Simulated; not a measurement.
# A defect in a wire: armchair germanene nanoribbon (N = 4, F edges), Si in place of one Ge, part 3 of 4

Aim: how much does this defect scatter, and at which energies?

DFT PBE, plane waves, PAW; relaxation of a wire's period (the session's first sound run).

So far. Step 2 (Relaxing the period): The cell's length comes to 7.109 Å with spin left out. Step 3 (The perfect wire): At the computed energy nearest the Fermi level there are 0 channels a spin, and the thermal average gives 1.4e-7 G₀; the gap is 0.87 eV.

## 4. Relaxation of the scattering region

This step: DFT PBE, plane waves, PAW; relaxation of a junction in a wire, ends held.

System of this step: armchair germanene nanoribbon (N = 4, F edges), Si in place of one Ge. The cell holds 48 atoms: 31 Ge, 16 F and 1 Si. Cell: a = 16.197 Å, b = 7.670 Å, c = 28.435 Å, α = 90.0°, β = 90.0°, γ = 90.0°. Regions: held atoms, 24 atoms (16 Ge and 8 F); free atoms, 24 atoms (15 Ge, 8 F and 1 Si). Vacuum lies along a and b. The structure's axis is c.

24 atoms at the defect are free to relax, while 24 stay where the perfect wire has them, so that the ends still repeat as a lead. The cutoff is set under the files' recommended one to save time.

Input file input.yaml:

```yaml
crystal:
  lattice:
    - [16.197, 0.0, 0.0]
    - [0.0, 7.67, 0.0]
    - [0.0, 0.0, 28.4351737527]
  atoms:
    - { symbol: Ge, position: [0.320634881, 0.580276655, 0.003538225] }
    - { symbol: Ge, position: [0.562154012, 0.541929247, 0.000139061] }
    - { symbol: Ge, position: [0.320634881, 0.419723345, 0.079795108] }
    - { symbol: Ge, position: [0.562154012, 0.458070753, 0.083194272] }
    - { symbol: F, position: [0.771757474, 0.560204358, 0.095790452] }
    - { symbol: F, position: [0.228254243, 0.439795642, 0.112542881] }
    - { symbol: Ge, position: [0.437857705, 0.541929247, 0.125139061] }
    - { symbol: Ge, position: [0.679376836, 0.580276655, 0.128538225] }
    - { symbol: Ge, position: [0.437857705, 0.458070753, 0.208194272] }
    - { symbol: Ge, position: [0.679376836, 0.419723345, 0.204795108] }
    - { symbol: F, position: [0.228254243, 0.560204358, 0.220790452] }
    - { symbol: F, position: [0.771757474, 0.439795642, 0.237542881] }
    - { symbol: Ge, position: [0.320634881, 0.580276655, 0.253538225] }
    - { symbol: Ge, position: [0.562154012, 0.541929247, 0.250139061] }
    - { symbol: Ge, position: [0.320634881, 0.419723345, 0.329795108] }
    - { symbol: Ge, position: [0.562154012, 0.458070753, 0.333194272] }
    - { symbol: F, position: [0.771757474, 0.560204358, 0.345790452] }
    - { symbol: F, position: [0.228254243, 0.439795642, 0.362542881] }
    - { symbol: Ge, position: [0.437857705, 0.541929247, 0.375139061] }
    - { symbol: Ge, position: [0.679376836, 0.580276655, 0.378538225] }
    - { symbol: Si, position: [0.437857705, 0.458070753, 0.458194272], spin: 0.3 }
    - { symbol: Ge, position: [0.679376836, 0.419723345, 0.454795108] }
    - { symbol: F, position: [0.228254243, 0.560204358, 0.470790452] }
    - { symbol: F, position: [0.771757474, 0.439795642, 0.487542881] }
    - { symbol: Ge, position: [0.320634881, 0.580276655, 0.503538225] }
    - { symbol: Ge, position: [0.562154012, 0.541929247, 0.500139061] }
    - { symbol: Ge, position: [0.320634881, 0.419723345, 0.579795108] }
    - { symbol: Ge, position: [0.562154012, 0.458070753, 0.583194272] }
    - { symbol: F, position: [0.771757474, 0.560204358, 0.595790452] }
    - { symbol: F, position: [0.228254243, 0.439795642, 0.612542881] }
    - { symbol: Ge, position: [0.437857705, 0.541929247, 0.625139061] }
    - { symbol: Ge, position: [0.679376836, 0.580276655, 0.628538225] }
    - { symbol: Ge, position: [0.437857705, 0.458070753, 0.708194272] }
    - { symbol: Ge, position: [0.679376836, 0.419723345, 0.704795108] }
    - { symbol: F, position: [0.228254243, 0.560204358, 0.720790452] }
    - { symbol: F, position: [0.771757474, 0.439795642, 0.737542881] }
    - { symbol: Ge, position: [0.320634881, 0.580276655, 0.753538225] }
    - { symbol: Ge, position: [0.562154012, 0.541929247, 0.750139061] }
    - { symbol: Ge, position: [0.320634881, 0.419723345, 0.829795108] }
    - { symbol: Ge, position: [0.562154012, 0.458070753, 0.833194272] }
    - { symbol: F, position: [0.771757474, 0.560204358, 0.845790452] }
    - { symbol: F, position: [0.228254243, 0.439795642, 0.862542881] }
    - { symbol: Ge, position: [0.437857705, 0.541929247, 0.875139061] }
    - { symbol: Ge, position: [0.679376836, 0.580276655, 0.878538225] }
    - { symbol: Ge, position: [0.437857705, 0.458070753, 0.958194272] }
    - { symbol: Ge, position: [0.679376836, 0.419723345, 0.954795108] }
    - { symbol: F, position: [0.228254243, 0.560204358, 0.970790452] }
    - { symbol: F, position: [0.771757474, 0.439795642, 0.987542881] }
magnetization:
  spin_polarized: true
kpoints:
  mp_grid: { grid: [1, 1, 1] }
scf:
  occupations: { method: fermi_dirac, width: 0.1 }
hamiltonian:
  xc: pbe
relax:
  constraints:
    - { sites: [0, 1, 2, 3, 4, 5, 6, 7, 8, 9, 10, 11, 36, 37, 38, 39, 40, 41, 42, 43, 44, 45, 46, 47] }
  f_tol: 0.06
  max_steps: 35
basis:
  ecutwfc: "350 eV"
```

Launch:

```sh
$ dft run input.yaml --threads 4 --pin off --max-ram 16384MiB --backend cpu --events-out ev --progress --plain --runs-dir out
```

Numbers of over 12 decimals in the logs are rounded to 6 here.

The log of the run:

```text
[...]
Crystal: 48 atoms, lattice volume = 3532.530 Å³
Basis set: ecut = 350 eV, 52501 PW (Γ), exchange–correlation on 200×96×360 points (8 copies of the dense FFT grid, shifted against one another)
Bands: 331, of which v1, the nominal top of the filled ones, is band 275 counted from 1 (274 counted from 0)
Symmetry: 1 space group operations
[...]
k-points: 1
[...]
Starting moments: Σ|m| = 0.3 μB on 1 of 48 sites
[...]
SCF iter   1: F=—  HF=-146710.173179 eV  |F-HF|=—  |Δ(HF+E_count)|=         —  Δρ=1.85e-2 (↑1.84e-2 ↓1.85e-2)  dr2=5.27e1  dr2_m=5.08e-3  M=0.002 μB ∫|m|=0.142 μB  β_m=0.30  ethr=3.10e-3  ⟨swp⟩=6.0  Hψ=2423  notcnv=0  defer=11
[...]
spin=Collinear: Resta preconditioning applied to the charge; magnetization (m = ρ↑ − ρ↓) channel mixes plain (no charge-response kernel on spin).
SCF iter   2: F=—  HF=-146696.751868 eV  |F-HF|=—  |Δ(HF+E_count)|=    1.34e1  Δρ=7.76e-3 (↑7.74e-3 ↓7.76e-3)  dr2=8.37e0  dr2_m=2.97e-3  M=0.002 μB ∫|m|=0.115 μB  β_m=0.30  ethr=3.10e-3  ⟨swp⟩=3.0  Hψ=1126  notcnv=0  defer=44
[...]
SCF iter   7: F=—  HF=-146694.787778 eV  |F-HF|=—  |Δ(HF+E_count)|=   4.21e-2  Δρ=2.61e-4 (↑2.61e-4 ↓2.53e-4)  dr2=7.76e-3  dr2_m=2.29e-4  M=0.001 μB ∫|m|=0.047 μB  β_m=0.30  ethr=3.77e-6  ⟨swp⟩=2.0  Hψ=811  notcnv=0  defer=44
[...]
spin-set hold released at iteration 7 (site moments contracting): the magnetisation degrees of freedom join the quasi-Newton model from the next iteration; the mixer history was flushed
SCF iter   8: F=—  HF=-146694.789819 eV  |F-HF|=—  |Δ(HF+E_count)|=   2.04e-3  Δρ=1.20e-4 (↑1.17e-4 ↓1.20e-4)  dr2=2.05e-3  dr2_m=1.43e-4  M=0.000 μB ∫|m|=0.040 μB  β_m=0.32  ethr=1.41e-6  ⟨swp⟩=2.0  Hψ=786  notcnv=0  defer=44
[...]
SCF iter  14: F=-146694.791713 eV  HF=-146694.791713 eV  |F-HF|=2.10e-7  |Δ(HF+E_count)|=   8.94e-6  Δρ=4.25e-6 (↑4.15e-6 ↓4.25e-6)  dr2=1.92e-6  dr2_m=4.82e-7  M=0.000 μB ∫|m|=0.007 μB  ethr=3.15e-10  ⟨swp⟩=3.0  Hψ=1327  notcnv=0
WARN: the starting moments were not kept: the SCF closed with an absolute magnetisation of 6.7e-3 μB, where they sum to 0.3 μB in size (1 site). That is at most 0.1 of that sum. Measured as dr2_m measures the in/out step, that magnetisation stands 7.1e-7 eV from none, at or under the dr2_threshold of 9.0e-5 eV: it is no larger than a step whose dr2_m would equal this threshold. The system may hold no moment; this SCF [...]
SCF 1 converged in 14 iterations: F = -146694.791713 eV  dr2 = 1.92e-6
[...]
relax step   1: F+E_penalty+E_count = -146694.79171342 eV  Δ(F+E_penalty+E_count) = +0.000e0 eV  max|allowed force component| = 4.430e-1 eV/Å  Δτ_max = 0.0000 Å  (14 SCF iters, dr2 threshold 9.00e-5 eV, accepted)
[...]
Starting moments: Σ|m| = 0.3 μB on 1 of 48 sites; this step starts from the density that it was given
[...]
SCF iter   8: F=-146694.838141 eV  HF=-146694.838143 eV  |F-HF|=2.35e-6  |Δ(HF+E_count)|=   1.02e-6  Δρ=5.03e-6 (↑4.95e-6 ↓5.03e-6)  dr2=5.40e-6  dr2_m=3.03e-8  M=0.000 μB ∫|m|=0.002 μB  ethr=2.23e-9  ⟨swp⟩=2.0  Hψ=1814  notcnv=0
the starting moments were not kept: the SCF closed with an absolute magnetisation of 1.7e-3 μB, where they sum to 0.3 μB in size (1 site). That is at most 0.1 of that sum. Measured as dr2_m measures the in/out step, that magnetisation stands 3.0e-8 eV from none, at or under the dr2_threshold of 1.2e-5 eV: it is no larger than a step whose dr2_m would equal this threshold.
SCF 2 converged in 8 iterations: F = -146694.838141 eV  dr2 = 5.40e-6
relax step   2: F+E_penalty+E_count = -146694.83814113 eV  Δ(F+E_penalty+E_count) = -4.643e-2 eV  max|allowed force component| = 1.063e-1 eV/Å  Δτ_max = 0.1011 Å  (8 SCF iters, dr2 threshold 1.23e-5 eV, accepted)
SCF iter   1: F=—  HF=-146694.845868 eV  |F-HF|=—  |Δ(HF+E_count)|=         —  Δρ=1.55e-3 (↑1.55e-3 ↓1.55e-3)  dr2=1.18e-1  dr2_m=5.38e-6  M=-0.000 μB ∫|m|=0.004 μB  β_m=0.30  ethr=2.18e-4  ⟨swp⟩=4.0  Hψ=1488  notcnv=0  defer=50
[...]
SCF iter  14: F=-146694.828484 eV  HF=-146694.828484 eV  |F-HF|=7.45e-9  |Δ(HF+E_count)|=   6.93e-9  Δρ=1.57e-7 (↑1.57e-7 ↓1.53e-7)  dr2=1.11e-8  dr2_m=2.56e-10  M=0.000 μB ∫|m|=0.000 μB  ethr=1.93e-12  ⟨swp⟩=1.0  Hψ=1498  notcnv=0
[...]
SCF 3 converged in 14 iterations: F = -146694.828484 eV  dr2 = 1.11e-8
[...]
relax step   3: F+E_penalty+E_count = -146694.82848449 eV  Δ(F+E_penalty+E_count) = +9.657e-3 eV  max|allowed force component| = 2.412e-1 eV/Å  Δτ_max = 0.1768 Å  (14 SCF iters, rejected (line search))
SCF iter   1: F=—  HF=-146694.850886 eV  |F-HF|=—  |Δ(HF+E_count)|=         —  Δρ=1.10e-3 (↑1.10e-3 ↓1.10e-3)  dr2=5.97e-2  dr2_m=1.36e-6  M=0.000 μB ∫|m|=0.001 μB  β_m=0.30  ethr=1.02e-4  ⟨swp⟩=3.0  Hψ=1400  notcnv=0  defer=50
[...]
SCF iter  12: F=-146694.842868 eV  HF=-146694.842868 eV  |F-HF|=1.16e-9  |Δ(HF+E_count)|=   1.02e-8  Δρ=4.64e-7 (↑4.64e-7 ↓4.62e-7)  dr2=1.92e-8  dr2_m=2.38e-10  M=0.000 μB ∫|m|=0.000 μB  ethr=1.82e-11  ⟨swp⟩=3.0  Hψ=1415  notcnv=0
[...]
SCF 4 converged in 12 iterations: F = -146694.842868 eV  dr2 = 1.92e-8
[...]
relax step   4: F+E_penalty+E_count = -146694.84286781 eV  Δ(F+E_penalty+E_count) = -4.727e-3 eV  max|allowed force component| = 5.930e-2 eV/Å  Δτ_max = 0.0776 Å  (12 SCF iters, accepted)
SCF converged after 12 iterations
Magnetization: 0.0000 μB (275.0000 up, 275.0000 down)
Absolute magnetization: 0.0001 μB (∫|ρ↑−ρ↓|, with the PAW one-centre terms)
[...]
Per-site moments (μB) at R_I (Å): [(-2.7691635385754554e-8, 0.729752), (-1.3265814196977388e-7, 1.001053), (3.154540232889151e-8, 0.729752), (8.223948109361573e-8, 1.001053), (-3.133421566771722e-8, 0.729752), (2.894753724233587e-8, 0.729752), (-1.209252234568902e-7, 1.001053), (-3.6026581932271895e-8, 0.729752), (2.7577803502373123e-7, 1.001106), (4.678354188201485e-8, 0.729752), (-8.758377095629641e-8, 0.730222), ( [...]
Free energy (F): -146694.842868 eV
[...]
Internal energy: -146694.796593 eV  (E = F + TS)
E sigma→0 (E₀):  -146694.819730 eV
Entropy (-TS):   -0.046275 eV (-0.964 meV/atom)
Fermi energy:    -2.243886 eV
[...]
--- Forces (eV/Å), atoms counted from 1 ---
  atom   1  Ge     0.00954338     0.00323690     0.00053386
  atom   2  Ge     0.00167440     0.00289284    -0.01753051
  atom   3  Ge     0.00938617    -0.00574855    -0.00276695
  atom   4  Ge     0.00195640    -0.00188186     0.01528167
  atom   5  F      0.00641612    -0.00265395    -0.00623243
  atom   6  F     -0.00824306     0.00218057     0.01035563
  atom   7  Ge    -0.00055020     0.00337178    -0.01146023
  atom   8  Ge    -0.01289673     0.00735181    -0.00304733
  atom   9  Ge    -0.01634662    -0.00131651     0.02165307
  atom  10  Ge    -0.00956620    -0.00497879     0.01081743
  atom  11  F      0.01773068    -0.00785770     0.01633172
  atom  12  F      0.00818681     0.00071269     0.00710901
  atom  13  Ge     0.01310868     0.00317643     0.00000004
  atom  14  Ge    -0.00999075     0.00072804    -0.00414661
  atom  15  Ge    -0.01830596     0.00991163     0.02749122
  atom  16  Ge     0.00576726     0.00364160     0.00422687
  atom  17  F     -0.00062822     0.00613892     0.00385761
  atom  18  F      0.00096937    -0.00685741    -0.01723541
  atom  19  Ge     0.00769932    -0.02068922     0.02773051
  atom  20  Ge     0.01755679    -0.00573461    -0.01170130
  atom  21  Si    -0.05930327     0.02850156    -0.04536488
  atom  22  Ge     0.02874325     0.01139961     0.01621879
  atom  23  F      0.05426034    -0.00635673    -0.00409386
  atom  24  F     -0.02898345    -0.00684780    -0.01566206
  atom  25  Ge    -0.00500594    -0.00597130     0.00478417
  atom  26  Ge     0.02440175    -0.00893186     0.01869010
  atom  27  Ge    -0.03019201     0.00292926     0.04042019
  atom  28  Ge    -0.00157827     0.00640380     0.01132950
  atom  29  F     -0.00672319    -0.00084582     0.01067509
  atom  30  F      0.01787344     0.00256592    -0.01888106
  atom  31  Ge    -0.00718795    -0.00333633    -0.01761523
  atom  32  Ge    -0.00353062    -0.00031764    -0.01834951
  atom  33  Ge    -0.00086466     0.00344487     0.00758800
  atom  34  Ge    -0.00217102    -0.00105894     0.00195307
  atom  35  F     -0.00091362    -0.00247353    -0.00431357
  atom  36  F      0.00412600     0.00389724    -0.00124020
  atom  37  Ge     0.01184204     0.00095782    -0.01835237
  atom  38  Ge    -0.00576901     0.00113740    -0.05564664
  atom  39  Ge     0.00867980    -0.01009354    -0.00300598
  atom  40  Ge    -0.00185403    -0.00604230     0.01882498
  atom  41  F      0.00571102    -0.00187985    -0.00710531
  atom  42  F     -0.00810167     0.00283889     0.00997104
  atom  43  Ge    -0.00022156     0.00676353    -0.01697993
  atom  44  Ge    -0.00837156     0.00584868    -0.00242079
  atom  45  Ge    -0.00052371    -0.00217087     0.01606580
  atom  46  Ge    -0.00979582    -0.00725588    -0.00063374
  atom  47  F     -0.00646540    -0.00127596    -0.00783744
  atom  48  F      0.00852783     0.00260960     0.00970526
  max |Σ_I F_I| component: 7.63e-5 eV/Å
--- Relaxed structure (4 steps of the walk, 3 accepted, 0 SCFs on fresh bases) ---
  F+E_penalty+E_count = -146694.84286781 eV   max|allowed force component| = 5.930e-2 eV/Å
  atoms:
    - { symbol: Ge, position: [0.320634881, 0.580277, 0.00353822] }
    - { symbol: Ge, position: [0.562154012, 0.541929247, 0.000139061] }
    - { symbol: Ge, position: [0.320634881, 0.419723, 0.079795] }
    - { symbol: Ge, position: [0.562154012, 0.458071, 0.083194] }
    - { symbol: F, position: [0.771757474, 0.560204358, 0.095790] }
    - { symbol: F, position: [0.228254243, 0.439795642, 0.112543] }
    - { symbol: Ge, position: [0.437857705, 0.541929247, 0.125139] }
    - { symbol: Ge, position: [0.679376836, 0.580277, 0.128538] }
    - { symbol: Ge, position: [0.437857705, 0.458071, 0.208194] }
    - { symbol: Ge, position: [0.679376836, 0.419723, 0.204795] }
    - { symbol: F, position: [0.228254243, 0.560204358, 0.220790] }
    - { symbol: F, position: [0.771757474, 0.439795642, 0.237543] }
    - { symbol: Ge, position: [0.320576, 0.580402, 0.253663] }
    - { symbol: Ge, position: [0.562122, 0.541380, 0.250259] }
    - { symbol: Ge, position: [0.320725, 0.420047, 0.330311] }
    - { symbol: Ge, position: [0.562147, 0.457268, 0.333371] }
    - { symbol: F, position: [0.771217, 0.560750, 0.345436] }
    - { symbol: F, position: [0.228644, 0.443074, 0.363216] }
    - { symbol: Ge, position: [0.438307, 0.540510, 0.375851] }
    - { symbol: Ge, position: [0.679167, 0.580664, 0.378535] }
    - { symbol: Si, position: [0.440137, 0.463252, 0.457161] }
    - { symbol: Ge, position: [0.678268, 0.417971, 0.454429] }
    - { symbol: F, position: [0.232285, 0.565281, 0.469019] }
    - { symbol: F, position: [0.769180, 0.438660, 0.488554] }
    - { symbol: Ge, position: [0.325097, 0.574903, 0.501827] }
    - { symbol: Ge, position: [0.560269, 0.539030, 0.499100] }
    - { symbol: Ge, position: [0.322036, 0.417014, 0.578178] }
    - { symbol: Ge, position: [0.561224, 0.456603, 0.582498] }
    - { symbol: F, position: [0.770935, 0.563437, 0.595230] }
    - { symbol: F, position: [0.228048, 0.443166, 0.609232] }
    - { symbol: Ge, position: [0.437450, 0.541988, 0.624759] }
    - { symbol: Ge, position: [0.678282, 0.579606, 0.627911] }
    - { symbol: Ge, position: [0.437814, 0.458096, 0.708011] }
    - { symbol: Ge, position: [0.678991, 0.419143, 0.704455] }
    - { symbol: F, position: [0.228239, 0.560231, 0.720769] }
    - { symbol: F, position: [0.771610, 0.442151, 0.736895] }
    - { symbol: Ge, position: [0.320634881, 0.580277, 0.753538] }
    - { symbol: Ge, position: [0.562154012, 0.541929247, 0.750139] }
    - { symbol: Ge, position: [0.320634881, 0.419723, 0.829795] }
    - { symbol: Ge, position: [0.562154012, 0.458071, 0.833194] }
    - { symbol: F, position: [0.771757474, 0.560204358, 0.845790] }
    - { symbol: F, position: [0.228254243, 0.439795642, 0.862543] }
    - { symbol: Ge, position: [0.437857705, 0.541929247, 0.875139] }
    - { symbol: Ge, position: [0.679376836, 0.580277, 0.878538] }
    - { symbol: Ge, position: [0.437857705, 0.458071, 0.958194] }
    - { symbol: Ge, position: [0.679376836, 0.419723, 0.954795] }
    - { symbol: F, position: [0.228254243, 0.560204358, 0.970790] }
    - { symbol: F, position: [0.771757474, 0.439795642, 0.987543] }
```

Run time: 3 min. Hardware: 4 threads of Arm Neoverse V2, shared host; peak memory 4.5 GiB; 12 min of CPU time.

Relaxation path:

| step | energy less that of the first step (eV) | largest force component (eV/Å) |
| --- | --- | --- |
| 1 | 0.0000 | 0.4430 |
| 2 | -0.0464 | 0.1063 |
| 3 | -0.0368 | 0.2412 |
| 4 | -0.0512 | 0.0593 |

Relaxation step 3 was tried and not accepted.

The atoms that moved most (Å):

| atom | dx | dy | dz | length |
| --- | --- | --- | --- | --- |
| F30 | -0.003 | 0.026 | -0.094 | 0.098 |
| Ge25 | 0.072 | -0.041 | -0.049 | 0.096 |
| F23 | 0.065 | 0.039 | -0.050 | 0.091 |
| Si21 | 0.037 | 0.040 | -0.029 | 0.062 |
| Ge27 | 0.023 | -0.021 | -0.046 | 0.055 |
| F24 | -0.042 | -0.009 | 0.029 | 0.051 |
| Ge26 | -0.031 | -0.022 | -0.030 | 0.048 |
| F29 | -0.013 | 0.025 | -0.016 | 0.032 |

Numbers from this step:

```
energy at zero smearing : -146694.8197 eV
```

The largest force component on a free atom ends at 0.059 eV/Å, under the limit of 0.06. Si ends nearest to Ge at 2.35 Å, Ge at 2.39 Å and Ge at 2.41 Å.

(Continued in part 4 of 4.)

[Logs are printed without paths, hosts, clocks, repeated set-up lines and the standing remarks that a program may print on its own settings, such as how far it seeks lower states.]

[Hosts, paths, dates, database ids (printed as entryN), source tags and the programs' standing remarks are cut or masked in the printed files.]
